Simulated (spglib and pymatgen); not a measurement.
The cell below is in an arbitrary setting: basis, origin, orientation and order of atoms are not standard.

```yaml
crystal:
  lattice:
    - [2.61120, -0.29961, -7.11311]
    - [1.65842, 6.56261, -10.19639]
    - [5.99442, 0.37835, 4.62907]
  atoms:
    - { symbol: Ce, position: [0.51610, 0.56324, 0.67747] }
    - { symbol: Ce, position: [0.29423, 0.61346, 0.12140] }
    - { symbol: Ce, position: [0.78838, 0.95221, 0.51037] }
    - { symbol: Ce, position: [0.01025, 0.11931, 0.84912] }
    - { symbol: Ce, position: [0.56651, 0.78511, 0.17162] }
    - { symbol: Ce, position: [0.06066, 0.34118, 0.34327] }
    - { symbol: Ce, position: [0.78838, 0.15927, 0.30332] }
    - { symbol: Ce, position: [0.28253, 0.29096, 0.89934] }
    - { symbol: Ce, position: [0.78838, 0.74516, 0.71742] }
    - { symbol: Pt, position: [0.42716, 0.35835, 0.66929] }
    - { symbol: Pt, position: [0.99222, 0.90729, 0.91651] }
    - { symbol: Pt, position: [0.14960, 0.54607, 0.35145] }
    - { symbol: Pt, position: [0.58454, 0.99713, 0.10423] }
    - { symbol: Pt, position: [0.35344, 0.79329, 0.46545] }
    - { symbol: Pt, position: [0.22332, 0.11113, 0.55529] }
```

Reduce this cell to its standard setting and name the space group.

Trigonal, point group -3, Pearson symbol hR15; the primitive cell holds 15 atoms. Sites, in one of the equivalent choices of origin:

Space group R-3, hexagonal axes (No. 148); a = b = 8.957 Å, c = 16.639 Å, α = β = 90.00°, γ = 120.00°

| atom | site | symmetry | x | y | z |
|---|---|---|---|---|---|
| Ce | 3a | -3. | 0.0000 | 0.0000 | 0.0000 |
| Ce | 6c | 3. | 0.0000 | 0.0000 | 0.2071 |
| Ce | 18f | 1 | 0.0947 | 0.4112 | 0.0724 |
| Pt | 18f | 1 | 0.3088 | 0.2563 | 0.0974 |

Structure: Materials Project mp-1104731, relaxed with DFT. Worked out with spglib and pymatgen to 0.01 Å.
